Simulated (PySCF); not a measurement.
Gas-phase reaction: C2Cl4 + 6 (CH3)2SiH2 → 2 CH3SiHCl2 + 4 (CH3)3SiH

Method: PySCF energies (xtb for GFN2) plus ideal-gas RRHO corrections (1 bar). † marks an energy on the PBE0/def2-TZVP geometry and frequencies; other levels use their own. All species are closed-shell singlets. The harmonic model lacks anharmonicity and excited electronic states, which grow with temperature; levels with a mode under 35 cm⁻¹ are left out. Internal rotation in (CH3)2SiH2, CH3SiHCl2, (CH3)3SiH is treated as a harmonic vibration of one conformer, which makes the entropy rough. Soft modes under 120 cm⁻¹ make the harmonic entropy rough for C2Cl4.

| level | ΔE electronic, kJ | ΔH°(298 K), kJ | ΔS°(298 K), J/K | ΔG°(600 K), kJ |
|---|---|---|---|---|
| BLYP/def2-TZVP† | -793 | -748 | -139 | -665 |
| GFN2-xTB | -552 | -498 | -124 | -424 |
| PBE0/def2-SVP† | -852 | -806 | -139 | -724 |
| PBE0/def2-TZVP | -863 | -818 | -139 | -735 |
| LDA/def2-TZVP† | -843 | -797 | -139 | -715 |
ΔH° is lowest at PBE0/def2-TZVP and highest at GFN2-xTB. No reference value is set beside these.
